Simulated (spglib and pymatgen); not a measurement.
NaLaMgWO$_{6}$: one structure

Space group P4/nmm, origin choice 1 (No. 129); a = 5.6035 Å, b = 5.6035 Å, c = 8.0198 Å, α = 90.00°, β = 90.00°, γ = 90.00°

```
atom  site  symmetry       x       y       z
----  ----  --------  ------  ------  ------
Na      2b      -4m2  0.5000  0.5000  0.5000
La      2a      -4m2  0.0000  0.0000  0.0000
Mg      2c       4mm  0.0000  0.5000  0.2552
W       2c       4mm  0.5000  0.0000  0.2569
O       8j       ..m  0.2566  0.2434  0.2296
O       2c       4mm  0.5000  0.0000  0.0035
O       2c       4mm  0.5000  0.0000  0.4901
```

**Question.** Treat the ions as point charges Na +1, La +3, Mg +2, W +6, O -2: what are the Madelung potentials and the lattice sum per formula unit?

**Answer.** Ewald energy -398.62 eV per NaLaMgWO6 (-38461 kJ/mol). Potentials: Na (2b) -12.51 V, La (2a) -26.67 V, Mg (2c) -30.32 V, W (2c) -59.20 V, O (8j) 24.25 V, O (2c at 0.500, 0.000, 0.004) 23.86 V, O (2c at 0.500, 0.000, 0.490) 23.61 V (zero of potential: the cell average). This is the point-charge term alone, without repulsion, polarisation or covalency.

Structure: Materials Project mp-556619, relaxed with DFT. (spglib and pymatgen; tolerance 0.01 Å.)
